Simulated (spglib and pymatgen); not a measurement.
```
CELL_PARAMETERS angstrom
      9.17290     0.00000     0.00000
     -4.58645     7.94396     0.00000
      0.00000     0.00000     4.01777
ATOMIC_POSITIONS crystal
  Rb 0.00000 0.38255 0.00000
  Rb 0.38255 0.00000 0.00000
  Rb 0.61745 0.61745 0.00000
  Mg 0.00000 0.71883 0.50000
  Mg 0.71883 0.00000 0.50000
  Mg 0.28117 0.28117 0.50000
  C  0.66667 0.33333 0.50000
  C  0.33333 0.66667 0.50000
  C  0.00000 0.00000 0.50000
  O  0.79903 0.48232 0.50000
  O  0.68329 0.20097 0.50000
  O  0.51768 0.31671 0.50000
  O  0.48232 0.79903 0.50000
  O  0.20097 0.68329 0.50000
  O  0.31671 0.51768 0.50000
  O  0.00000 0.14152 0.50000
  O  0.14152 0.00000 0.50000
  O  0.85848 0.85848 0.50000
  F  0.72111 0.00000 0.00000
  F  0.27889 0.27889 0.00000
  F  0.00000 0.72111 0.00000
```

Q: Give the reciprocal lattice vectors (with 2π) and the volume of the Brillouin zone.

A: rows in 1/Å:
```
0.6850  0.3955  0.0000
0.0000  0.7909  0.0000
0.0000  0.0000  1.5638
```

Zone volume 0.8472 Å⁻³.

Q: How many irreducible k-points remain of a Γ-centred 6×6×12 mesh, with time reversal?

A: 49 of 432.

Q: Give a standard band path and its points in this reciprocal basis.

A: One answer among several that fit: the path of Hinuma et al. (seekpath, lattice type hP2): Γ–M, M–K, K–Γ, Γ–A, A–L, L–H, H–A, L–M, H–K.

```tsv
point	k1	k2	k3
Γ	0.0000	0.0000	0.0000
M	0.5000	0.0000	0.0000
K	0.3333	0.3333	0.0000
A	0.0000	0.0000	0.5000
L	0.5000	0.0000	0.5000
H	0.3333	0.3333	0.5000
```

Coordinates from mp-1190296 of the Materials Project (computed, not measured). By spglib and pymatgen, symprec 0.01 Å.
